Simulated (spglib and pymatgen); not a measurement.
Simulated powder pattern, Co Kα, λ = 1.79026 Å (kinematic, ideal powder, no thermal factors, no anomalous dispersion; the 14 strongest lines at most, above 1 %, up to 2θ = 90°):

```tsv
2θ (°)	I/Imax (%)
31.98	30
33.79	40
33.96	100
39.37	90
40.89	22
41.03	23
45.61	35
46.12	28
57.95	18
58.39	16
63.00	20
66.87	20
77.07	15
80.08	17
```

### Question
Which structure gives this pattern?
(A) CdTe, F-43m (No. 216), a = b = c = 6.5642 Å, α = β = γ = 90.00°
(B) SnTe, Fm-3m (No. 225), a = b = c = 6.3716 Å, α = β = γ = 90.00°
(C) LaTe2, Pma2 (No. 28), a = 9.2386 Å, b = 4.5705 Å, c = 9.2392 Å, α = β = γ = 90.00°
(D) MgTe, P6₃mc (No. 186), a = b = 4.5902 Å, c = 7.4378 Å, α = β = 90.00°, γ = 120.00°

### Answer
C, LaTe2, Pma2 (No. 28), a = 9.2386 Å, b = 4.5705 Å, c = 9.2392 Å, α = β = γ = 90.00°

Other candidates: CdTe, DFT-relaxed, Materials Project mp-406; SnTe, DFT-relaxed, Materials Project mp-1883; MgTe, DFT-relaxed, Materials Project mp-1039.

Structure: Materials Project mp-1205384, relaxed with DFT. (spglib and pymatgen; tolerance 0.01 Å.)
